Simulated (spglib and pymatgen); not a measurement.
A powder of Rb₂LiMoF₆ is cubic.

Simulated powder pattern, Cu Kα1, λ = 1.54056 Å (kinematic, ideal powder, no thermal factors, no anomalous dispersion; the 18 strongest lines at most, above 1 %, up to 2θ = 90°):

| 2θ (°) | I/Imax (%) |
|---|---|
| 18.06 | 38 |
| 20.88 | 1.6 |
| 29.70 | 100 |
| 34.98 | 19 |
| 36.58 | 24 |
| 42.50 | 51 |
| 46.52 | 7.8 |
| 52.70 | 40 |
| 56.17 | 6.9 |
| 61.67 | 30 |
| 64.83 | 6.6 |
| 69.92 | 18 |
| 72.90 | 2.2 |
| 73.88 | 6.5 |
| 77.77 | 9.6 |
| 80.64 | 3.6 |
| 85.38 | 22 |
| 88.21 | 4.0 |

Assign Miller indices and find the cell.

With 1/d² = (h² + k² + l²)/a², the values of sin²θ stand in the ratios 3 : 4 : 8 : 11 : 12 : 16 : 19 : 24 : 27 : 32 : 35 : 40 : 43 : 44 : 48 : 51 : 56 : 59. Centring F, a = b = c = 8.502 Å, α = β = γ = 90.00°. Lines: 18.06° (111), 20.88° (200), 29.70° (220), 34.98° (311), 36.58° (222), 42.50° (400), 46.52° (331), 52.70° (422), 56.17° (511)+(333), 61.67° (440), 64.83° (531), 69.92° (620), 72.90° (533), 73.88° (622), 77.77° (444), 80.64° (551)+(711), 85.38° (642), 88.21° (731)+(553). The structure behind the pattern has space group Fm-3m (No. 225); the lines alone need not fix it.

Structure: Materials Project mp-1110654, relaxed with DFT. Analysis: spglib and pymatgen, 0.01 Å.
